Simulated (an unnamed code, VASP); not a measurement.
# Cross-check of SiC (Moissanite 3C) between VASP and the unnamed code, part 2 of 2

Aim: how closely do two programs agree when they are given the same cell, functional and k mesh? The cell is taken from a series of VASP runs on this material, whose earlier steps may have relaxed, scaled or displaced it; both programs get it as it stands.

VASP 6.6.1 and the unnamed code.

So far: The starting structure; VASP: zone-centre phonons, PBEsol.

## (3) the unnamed code: zone-centre phonons, PBEsol

Level of this step: the unnamed code beside VASP: Kohn-Sham DFT, plane waves, PBEsol (unnamed code).

The unnamed code runs on its default PAW (the set named soft_2) files.

The same cell, functional and mesh now go to the unnamed code, which takes its cutoff from its data sets.

input.yaml

```yaml
crystal:
  lattice:
    - [0.0, 2.1795354605, 2.1795354605]
    - [2.1795354605, 0.0, 2.1795354605]
    - [2.1795354605, 2.1795354605, 0.0]
  atoms:
    - { symbol: Si, position: [0.0, 0.0, 0.0] }
    - { symbol: C, position: [0.75, 0.75, 0.75] }
hamiltonian:
  xc: pbesol
  pseudopotentials: { kind: paw }
kpoints:
  mp_grid: { grid: [12, 12, 12] }
scf:
  occupations: { method: fixed }
phonons:
  method: dfpt
  qpoints: [[0, 0, 0]]
  dielectric: true
  rigid_motions: translations
```

Command:

```
> dft run input.yaml --threads 4 --pin off --max-ram 9216MiB --backend cpu --events-out ev --progress --plain --runs-dir out
```

Numbers of over 12 decimals in the logs are rounded to 6 here.

The log of the run:

```text
Engine: dft, aarch64-unknown-linux-gnu
Pseudopotentials: kind: paw
Pseudopotential: Si, paw, valence charge 4, recommended cutoff 420 eV (normal), Si.paw
Pseudopotential: C, paw, valence charge 4, recommended cutoff 420 eV (normal), C.paw
Functional definition: PBEsol
  exchange = pbesol_x
  correlation = pbesol_c
Crystal: 2 atoms, lattice volume = 20.707 Å³
Basis set: ecut = 420 eV, 411 PW (Γ), exchange–correlation on 48×48×48 points (8 copies of the dense FFT grid, shifted against one another)
Bands: 8, of which v1, the nominal top of the filled ones, is band 4 counted from 1 (3 counted from 0)
Symmetry: 24 space group operations
k-points: 280 of 1728 (irreducible under 4 space group operations, time reversal used)
Non-local potential: Si, projectors of the file, l = 0: 2, l = 1: 2, l = 2: 2
Non-local potential: C, projectors of the file, l = 0: 2, l = 1: 2, l = 2: 1
PAW form: soft (Blöchl's): semilocal exchange-correlation on the pseudo side does not see the compensation charge
PAW frozen core: Si, regenerated for the run's functional, and the local potential with it (the file was generated under x = pbe(κ = 0.804, μ = 0.219515), c = pbe(β = 0.066725))
PAW frozen core: C, regenerated for the run's functional, and the local potential with it (the file was generated under x = pbe(κ = 0.804, μ = 0.219515), c = pbe(β = 0.066725))
PAW one-centre angular grid: Si, 110 points (default); XC on 64 Gauss nodes
PAW one-centre angular grid: C, 110 points (default); XC on 64 Gauss nodes
Initial density: superposition of atomic densities (neutral atoms: chi_scale 0, normalization atom), corrected by the library's trained network
Initial wavefunctions: pseudopotential atomic-orbital guess
Functional: x = pbesol(κ = 0.804, μ = 0.123457), c = pbesol(β = 0.046)
SCF iter   1: F=—  HF=-868.711097 eV  |F-HF|=—  |Δ(HF+E_count)|=         —  Δρ=8.25e-3  dr2=1.70e-2  ethr=1.77e-3  ⟨swp⟩=4.8  Hψ=15792  notcnv=0  defer=479
preconditioner: auto → none  [insulator: Δε(μ)=1.139 eV  Ē_g=13.940 eV  n_scr=0 (ndim 8)  ℏωp=23.1 eV  f_vac=0.000  ε∞_Penn≈3.7]
SCF iter   2: F=—  HF=-868.706434 eV  |F-HF|=—  |Δ(HF+E_count)|=   4.66e-3  Δρ=2.42e-3  dr2=1.01e-3  ethr=2.13e-4  ⟨swp⟩=2.5  Hψ=5458  notcnv=0  defer=548
SCF iter   3: F=—  HF=-868.706154 eV  |F-HF|=—  |Δ(HF+E_count)|=   2.80e-4  Δρ=7.40e-4  dr2=7.23e-5  ethr=1.26e-5  ⟨swp⟩=2.5  Hψ=3760  notcnv=0  defer=548
SCF iter   4: F=—  HF=-868.706156 eV  |F-HF|=—  |Δ(HF+E_count)|=   2.68e-6  Δρ=1.02e-4  dr2=9.51e-7  ethr=9.04e-7  ⟨swp⟩=2.0  Hψ=3360  notcnv=0
SCF iter   5: F=—  HF=-868.706156 eV  |F-HF|=—  |Δ(HF+E_count)|=   2.16e-7  Δρ=8.41e-6  dr2=1.35e-8  ethr=1.19e-8  ⟨swp⟩=2.2  Hψ=3358  notcnv=0
SCF iter   6: F=—  HF=-868.706156 eV  |F-HF|=—  |Δ(HF+E_count)|=   3.58e-9  Δρ=1.98e-6  dr2=5.49e-10  ethr=1.69e-10  ⟨swp⟩=2.0  Hψ=2963  notcnv=0
SCF iter   7: F=-868.706156 eV  HF=-868.706156 eV  |F-HF|=6.82e-13  |Δ(HF+E_count)|=  1.23e-11  Δρ=4.40e-8  dr2=2.09e-13  ethr=1.25e-12  ⟨swp⟩=7.0  Hψ=12552  notcnv=0
SCF 1 converged in 7 iterations: F = -868.706156 eV  dr2 = 2.09e-13
  greatest PAW one-centre occupation: 0.643 electrons in one spin orbital (limit 2), on the C atom at site 1 (counted from 0), in its partial waves of l = 0
NSCF: frozen V_eff on 1 k-points
DFPT response loops at Γ: preconditioner auto → none (the input reference at scf.mixing.eps_inf says where Resta's filter doesn't serve); β = 0.50; Broyden in place of MSR1
── the response to a field inside a basis, on 12×12×12 k-points: an SCF that follows is theirs, and a resumed run solves both again ──
Bands: 5, of which v1, the nominal top of the filled ones, is band 4 counted from 1 (3 counted from 0)
k-points: 182 of 1728 (irreducible under 6 space group operations, time reversal used)
Initial density: handed on by an earlier stage of this run
Initial wavefunctions: pseudopotential atomic-orbital guess (no wavefunctions were taken with the density)
Eigensolver: Dense (182 Hₖ)
SCF iter   1: F=—  HF=-868.707401 eV  |F-HF|=—  |Δ(HF+E_count)|=         —  Δρ=3.70e-4  dr2=4.30e-6  ethr=1.00e-1
preconditioner: auto → none  [insulator: Δε(μ)=1.407 eV  Ē_g=10.613 eV  n_scr=0 (ndim 8)  ℏωp=23.1 eV  f_vac=0.000  ε∞_Penn≈5.7]
SCF iter   2: F=—  HF=-868.707403 eV  |F-HF|=—  |Δ(HF+E_count)|=   2.69e-6  Δρ=1.82e-4  dr2=9.87e-7  ethr=5.37e-8
SCF iter   3: F=—  HF=-868.707404 eV  |F-HF|=—  |Δ(HF+E_count)|=   1.07e-6  Δρ=4.05e-5  dr2=2.03e-7  ethr=1.23e-8
SCF iter   4: F=-868.707404 eV  HF=-868.707404 eV  |F-HF|=1.18e-10  |Δ(HF+E_count)|=   3.13e-8  Δρ=2.92e-6  dr2=5.76e-10  ethr=2.54e-9
SCF 1 converged in 4 iterations: F = -868.707404 eV  dr2 = 5.76e-10
DFPT response loops at Γ: mixed as the last ones told, above
SCF converged after 7 iterations
Free energy (F): -868.706156 eV
Harris-Foulkes:  -868.706156 eV  (|F-HF|=6.82e-13)
Internal energy: -868.706156 eV  (E = F + TS)
E sigma→0 (E₀):  -868.706156 eV
Fermi energy:    9.408861 eV
--- Per-component energies (eV) ---
  E_band       = 28.011982
  E_kinetic    = 135.208869
  E_local      = -103.833756  (includes V_loc(G=0)·N_el)
  E_nonlocal   = 51.970668
  E_hartree    = 31.541402
  E_xc         = -104.594997
  E_vxc        = -109.116071  (∫ρ·V_xc dr)
  E_paw        = -594.337199  (= ΣΔE_a)
  E_vpaw       = -9.300545  (= ΣTr[D̂ρ^β])
  E_aug_tail   = 0.000011  (compensation charges beyond the density's cutoff)
  E_ewald      = -284.713815
  E_core_change = 0.052661  (= ΣΔE_core)
  E_smearing   = -0.000000  (= −TS)
  E_closure    = 0.000000  (closes the sum)
  Σ components = -868.706156   (vs F -868.706156, Δ=0.00e0)
--- Band table (eV; the first three rows and the last of 280) ---
  k-point 0: bands = ["-6.0064", "9.4089", "9.4089", "9.4089", "15.5677", "16.6467", "16.6467", "16.6467"]
  k-point 1: bands = ["-5.8701", "8.6775", "9.3132", "9.3132", "15.8055", "16.7996", "16.8230", "16.8230"]
  k-point 2: bands = ["-5.4652", "7.0258", "9.0769", "9.0769", "15.6731", "17.1648", "17.1648", "17.6853"]
  k-point 279: bands = ["-0.7038", "2.3686", "4.3640", "4.6686", "14.5279", "18.7666", "18.8130", "19.0330"]
--- Phonons (Γ-DFPT): 2 representative perturbations + reference, on 280 of 1728 k-points (Σ response iterations 6) ---
  k mesh reduced under 4 symmetry operations, with k and −k counted as one. Each operation leaves every solved perturbation unchanged. A smaller set is not considered because the run solves the response to a homogeneous field
  ASR residual: 2.443e-5 → 0.000e0 eV/Å²; symmetrization residual: 3.012e-7 eV/Å²
  ASR residual per site (eV/Å²): 3.90e-6 2.44e-5
  Γ frequencies (cm⁻¹): 0.00 0.00 0.00 785.16 785.16 785.16
  ε∞ (high-frequency dielectric tensor):
        7.060957     0.000000    -0.000000
        0.000000     7.060957     0.000000
       -0.000000     0.000000     7.060957
  ε⁰ (static dielectric tensor: ions relaxed, cell fixed):
       10.444588     0.000000    -0.000000
        0.000000    10.444588     0.000000
       -0.000000     0.000000    10.444588
  ε⁰ − ε∞ (ionic part):
        3.383631     0.000000     0.000000
        0.000000     3.383631     0.000000
        0.000000     0.000000     3.383631
  softest optical mode at Γ: 785.16 cm⁻¹; the repairs (sum rule, projections) moved no ω² at Γ by more than (0.77 cm⁻¹)²
  Born effective charges Z* (e; rows j = field, columns β = displacement):
    site 0:
         2.71754    0.00000    0.00000
         0.00000    2.71754    0.00000
        -0.00000    0.00000    2.71754
    site 1:
        -2.71754   -0.00000   -0.00000
        -0.00000   -2.71754   -0.00000
         0.00000   -0.00000   -2.71754
  Z* charge neutrality: 1.091e-3 e pre-enforcement
  solved inside a basis spanned on kpoints, on 12×12×12 k-points, its susceptibility summed on 16×16×16: ε∞ is read to err by 2.0e-2, Z* by 9.6e-3 e (field_mesh: kpoints solves on kpoints); Z* is corrected for what the basis lacks
  optical modes at Γ without the LO–TO term, one row a degenerate level:
      ω (cm⁻¹)  modes    IR ((D/Å)²/amu)
        785.16      3            60.7552
  optical modes at Γ + LO–TO along q̂ = [1.0000, 0.0000, 0.0000]:
      ω (cm⁻¹)  modes    IR ((D/Å)²/amu)
        785.16      2            40.5034
        954.93      1            20.2517
  optical modes at Γ + LO–TO along q̂ = [0.0000, 1.0000, 0.0000]:
      ω (cm⁻¹)  modes    IR ((D/Å)²/amu)
        785.16      2            40.5034
        954.93      1            20.2517
  optical modes at Γ + LO–TO along q̂ = [0.0000, 0.0000, 1.0000]:
      ω (cm⁻¹)  modes    IR ((D/Å)²/amu)
        785.16      2            40.5034
        954.93      1            20.2517
--- Phonons (arbitrary-q DFPT): 1 explicit q-point ---
  q = [0, 0, 0] (of the zone-centre solve; hermiticity 3.16e-8, symmetrization 3.39e-15): -0.00 0.00 0.00 785.16 785.16 785.16
  sum rule: each row above includes the acoustic sum rule's correction from the zone centre's row sums; it moved no ω² by more than (0.74 cm⁻¹)²
```

It took 11 s on 4 threads of Arm Neoverse V1, shared host; peak memory 0.53 GiB; 42 s of CPU time.

## (4) Differences

Known differences besides the potentials themselves: the cutoff is 420 eV in the unnamed code and 520 eV in VASP; the unnamed code makes its cores anew for this functional, VASP keeps those of its PBE data sets; VASP leaves aspherical gradient terms in its spheres out (LASPH is not set), the unnamed code keeps them. Total energies have different zeros and are not compared.

Compared:

| quantity | unnamed code | VASP | difference |
| --- | --- | --- | --- |
| ε∞ xx | 7.06 | 7.05 | +0.09 % |
| ε∞ yy | 7.06 | 7.05 | +0.09 % |
| ε∞ zz | 7.06 | 7.05 | +0.09 % |
| Born charge of Si1 (mean of the diagonal) (e) | 2.72 | 2.70 | +0.01 |
| Born charge of C2 (mean of the diagonal) (e) | -2.72 | -2.70 | -0.01 |
| optical mode 1 to 3 (cm⁻¹) | 785.2 | 787.0 | -0.23 % |

Modes are paired by rising frequency and degeneracy, not by their patterns, so a pair may still set unlike modes beside each other.

## (5) the unnamed code: zone-centre phonons, r2SCAN

Second derivatives magnify differences that forces hide, and they need a tight electronic threshold. The cell compared in this pair holds 20.65 Å³, against 20.71 Å³ for the pair before.

The cell is taken from a series of VASP runs on this material, whose earlier steps may have relaxed, scaled or displaced it; both programs get it as it stands.

input.yaml

```yaml
crystal:
  lattice:
    - [0.0, 2.177565922, 2.177565922]
    - [2.177565922, 0.0, 2.177565922]
    - [2.177565922, 2.177565922, 0.0]
  atoms:
    - { symbol: Si, position: [0.0, 0.0, 0.0] }
    - { symbol: C, position: [0.75, 0.75, 0.75] }
hamiltonian:
  xc: r2scan
  pseudopotentials: { kind: paw }
kpoints:
  mp_grid: { grid: [12, 12, 12] }
scf:
  occupations: { method: gaussian, width: 0.03 }
phonons:
  method: dfpt
  qpoints: [[0, 0, 0]]
```

The log of the run:

```text
[...]
Crystal: 2 atoms, lattice volume = 20.651 Å³
Basis set: ecut = 500 eV, 531 PW (Γ), exchange–correlation on 120×120×120 points (125 copies of the dense FFT grid, shifted against one another)
Bands: 8, of which v1, the nominal top of the filled ones, is band 4 counted from 1 (3 counted from 0)
Symmetry: 24 space group operations
k-points: 280 of 1728 (irreducible under 4 space group operations, time reversal used)
[...]
Fermi energy:    10.242374 eV
[...]
--- Band table (eV; the first three rows and the last of 280) ---
[...]
ASR residual: 6.547e-4 → 0.000e0 eV/Å²; symmetrization residual: 2.059e-6 eV/Å²
  ASR residual per site (eV/Å²): 1.20e-4 6.55e-4
  Γ frequencies (cm⁻¹): 0.00 0.00 0.00 799.32 799.32 799.32
  non-analytic LO–TO correction: not included (Born effective charges unavailable; polar crystals: no LO–TO splitting at Γ)
--- Phonons (arbitrary-q DFPT): 1 explicit q-point ---
[...]
[key lines of the parts left out:]
SCF converged after 9 iterations
Free energy (F): -891.334008 eV
```

Run time: 10 s. Hardware: 4 threads; peak memory 0.78 GiB.

## (6) VASP: zone-centre phonons, r2SCAN

The same cell, functional, mesh and smearing now go to VASP, with its own data sets and cutoff.

INCAR

```
SYSTEM = SiC
PREC = Accurate
ENCUT = 520
EDIFF = 1E-08
NELM = 100
ISMEAR = 0
SIGMA = 0.03
LREAL = .FALSE.
ALGO = Normal
METAGGA = R2SCAN
LASPH = .TRUE.
NBANDS = 10
LORBIT = 11
LWAVE = .FALSE.
LCHARG = .FALSE.
KPAR = 8
IBRION = 6
NFREE = 2
POTIM = 0.015
NSW = 1
ISIF = 2
```

POSCAR

```
SiC
1.0
    0.0000000000      2.1775659220      2.1775659220
    2.1775659220      0.0000000000      2.1775659220
    2.1775659220      2.1775659220      0.0000000000
Si C
1 1
Direct
    0.0000000000      0.0000000000      0.0000000000
    0.7500000000      0.7500000000      0.7500000000
```

KPOINTS

```
Automatic mesh
0
Gamma
12 12 12
0 0 0
```

The projector-augmented-wave data sets are Si and C (PBE family, release 64).

Command:

```
> mpirun -np 8 vasp_std
```

The log of the run:

```text
[banner, memory and clock lines left out]
running    8 mpi-ranks, on    1 nodes
[...]
[... a notice as in an earlier step ...]

 [... a notice as in an earlier step ...]

 LDA part: xc-table for (None), standard interpolation
 POSCAR, INCAR and KPOINTS ok, starting setup
[...]
entering main loop
       N       E                     dE             d eps       ncg     rms          rms(c)
DAV:   1    -0.191471172780E+00   -0.19147E+00   -0.42405E+03  1488   0.695E+02
DAV:   2    -0.216319163190E+02   -0.21440E+02   -0.20282E+02  1850   0.114E+02
DAV:   3    -0.223257044525E+02   -0.69379E+00   -0.69225E+00  1718   0.182E+01
DAV:   4    -0.223284477619E+02   -0.27433E-02   -0.27431E-02  1606   0.141E+00
[...]
DAV:  11    -0.193270643127E+02    0.81070E-06   -0.80234E-07  1866   0.716E-03    0.461E-03
DAV:  12    -0.193270645191E+02   -0.20637E-06   -0.12591E-07  1548   0.352E-03    0.244E-04
DAV:  13    -0.193270645137E+02    0.54094E-08   -0.17918E-09   938   0.349E-04
   1 F= -.19327065E+02 E0= -.19327065E+02  d E =-.630021E-11
[... from here on, the cycles between the ionic steps are left out ...]
   2 F= -.19324848E+02 E0= -.19324848E+02  d E =-.198775E-17
   3 F= -.19324848E+02 E0= -.19324848E+02  d E =-.198752E-17
   4 F= -.19324847E+02 E0= -.19324847E+02  d E =-.199758E-17
   5 F= -.19324847E+02 E0= -.19324847E+02  d E =-.199284E-17
 Finite differences progress:
  Degree of freedom:   2/  2
  Displacement:        2/  2
  Total:               4/  4
```

Hardware: 8 MPI ranks of Intel Xeon 6975P-C (Granite Rapids), shared host.

OUTCAR, selected parts (step 6):

```text
  Total        0.0002372      0.0056324      0.0056324      0.0000000     -0.1143845      0.0000000
  in kB        0.0184037      0.4369766      0.4369766      0.0000000     -8.8742966      0.0000000
  external PRESSURE =       0.2974523 kB  Pullay stress =       0.0000000 kB

 POSITION                                       TOTAL-FORCE (eV/Angst)
 -----------------------------------------------------------------------------------
      0.00000      0.00000      0.00000        -0.295699      0.000000      0.000000
      3.25135      3.26635      3.26635         0.295699      0.000000      0.000000
 -----------------------------------------------------------------------------------
    total drift:                                0.000123      0.000001      0.000001

  FREE ENERGIE OF THE ION-ELECTRON SYSTEM (eV)
  ---------------------------------------------------
  free  energy   TOTEN  =       -19.3248473078 eV

  energy  without entropy=      -19.3248473078  energy(sigma->0) =      -19.32484731

[... 1 part as in an earlier step ...]

[... 2 further parts left out ...]
[key lines of the parts left out:]
E-fermi :   8.2410
```

The last energy, forces, stress and levels in OUTCAR belong to the last displaced cell, not to the cell of POSCAR.

## (7) Comparison

What differs besides the data sets and the points named for the pairs above, as far as they apply: VASP keeps PBE cores, the unnamed code makes them for the functional; the cutoff is 500 eV in the unnamed code and 520 eV in VASP; VASP uses finite displacements, the unnamed code perturbation theory. Total energies have different zeros and are not compared.

Both answers:

| quantity | unnamed code | VASP | difference |
| --- | --- | --- | --- |
| optical mode 1 to 3 (cm⁻¹) | 799.3 | 798.2 | +0.14 % |

Modes are paired by rising frequency and degeneracy, not by their patterns, so a pair may still set unlike modes beside each other.

## (8) Results

```
r.m.s. difference of the optical zone-centre modes, each program's sorted by frequency (zone-centre phonons, PBEsol) : 1.8 cm⁻¹
r.m.s. difference of the optical zone-centre modes, each program's sorted by frequency (zone-centre phonons, r2SCAN) : 1.1 cm⁻¹
```

In words: The r.m.s. difference of the optical zone-centre modes, each program's sorted by frequency is 1.8 cm⁻¹ (zone-centre phonons, PBEsol). How closely two codes agree says nothing of how well the functional describes the real material.

[Lines on the potential files, build, host, timing and source positions are cut from VASP's logs without a mark.]

[Logs are printed without paths, hosts, clocks, repeated set-up lines and the standing remarks that a program may print on its own settings, such as how far it seeks lower states.]

[Hosts, paths, dates, database ids (printed as entryN), source tags and the programs' standing remarks are cut or masked in the printed files.]
